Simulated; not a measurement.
**Quick settings and what they miss: LaGe₂ (P1, 6 atoms in the cell)**

Self-consistent single point.

```
LaGe2
1.0
   -2.16049     2.16049     7.84054
    2.16049    -2.16049     7.84054
    2.16049     2.16049    -7.84054
La Ge
2 4
Direct
  0.24428   0.75634   0.49831
  0.49895   0.51049   0.00569
  0.66743   0.16082   0.49695
  0.91103   0.91122   0.98947
  0.08682   0.08117   0.00388
  0.84149   0.32995   0.50570
```

Level of theory: PBEsol, default PAW files made with PBE (plane waves).

Base settings: basis.ecutwfc = 420 eV; kpoints.mp_grid.grid = 6 6 7; hamiltonian.xc = pbesol; hamiltonian.pseudopotentials = {kind: paw} (the program's default PAW files); scf.occupations.method = cold; scf.occupations.width = 0.2 eV.

Tight run (finer mesh or higher cutoff; not a proven limit): basis.ecutwfc: 420 eV → 590 eV; kpoints.mp_grid.grid: 6 6 7 → 9 9 10; scf.convergence.dr2_threshold: default (1e-07 eV) → 1e-09 eV. It gave Fermi level (on the code's own zero) 11.13 eV; pressure -3.01 GPa; largest force (vector length) 0.319 eV/Å.

Quick runs, as changes from the base:
- A: the base itself
- B: basis.ecutwfc: 420 eV → 210 eV; kpoints.mp_grid.grid: 6 6 7 → 8 8 8; kpoints.mp_grid.shift: default → 0.5 0.5 0.5
- C: basis.ecutwfc: 420 eV → 210 eV; kpoints.mp_grid.grid: 6 6 7 → 4 4 4; hamiltonian.xc: pbesol → lda [LDA (PW92)]
- D: basis.ecutwfc: 420 eV → 295 eV; kpoints.mp_grid.grid: 6 6 7 → 8 8 8
- E: basis.ecutwfc: 420 eV → 335 eV; kpoints.mp_grid.grid: 6 6 7 → 2 2 2; scf.occupations.method: cold → methfessel_paxton; scf.occupations.width: 0.2 eV → 0.5 eV; scf.convergence.dr2_threshold: default (1e-07 eV) → 0.0001 eV
- F: basis.ecutwfc: 420 eV → 295 eV; kpoints.mp_grid.grid: 6 6 7 → 4 4 4; hamiltonian.xc: pbesol → lda; kpoints.mp_grid.shift: default → 0.5 0.5 0.5 [LDA (PW92)]

Energies are extrapolated to zero smearing width, which holds to low order in the width alone.

Dashes: energy of C, F, another energy zero; time of C, E, F, under 30 s.

† marks runs with another functional, U, potentials or spin treatment: their distance from the tight run is not a convergence error alone.

The count of work is k-points × plane waves × bands × iterations; it is no time. Core times come from one kind of shared machine and are given to one figure; runs under 30 s give none.

Pressures in the table are the program's without its Pulay estimate, at a fixed set of plane waves; the tight run's value above holds the estimate.

The starting cell comes from a database of computed structures (which also holds hypothetical and non-ambient phases and stackings), without a prior relaxation at this level. Its atoms were displaced at random from the sites of space group no. 141.

| run | energy less tight (meV/atom) | pressure less tight (GPa) | largest miss in a force vector (eV/Å) | count of work / tight | core time / tight (rough) |
|---|---|---|---|---|---|
| A | 0.2 | 0.01 | 0.023 | 0.15 | 0.2 |
| B | 4190.2 | -139.33 | 0.203 | 0.12 | 0.1 |
| C† | – | -141.35 | 0.383 | 0.016 | – |
| D | 126.2 | -7.74 | 0.029 | 0.17 | 0.2 |
| E | 27.1 | -1.82 | 0.937 | 0.0049 | – |
| F† | – | -9.63 | 0.220 | 0.021 | – |

Among the runs at the tight run's level, the energy misses run from 0.2 to 4190.2 meV/atom.

Keys are those of the program.
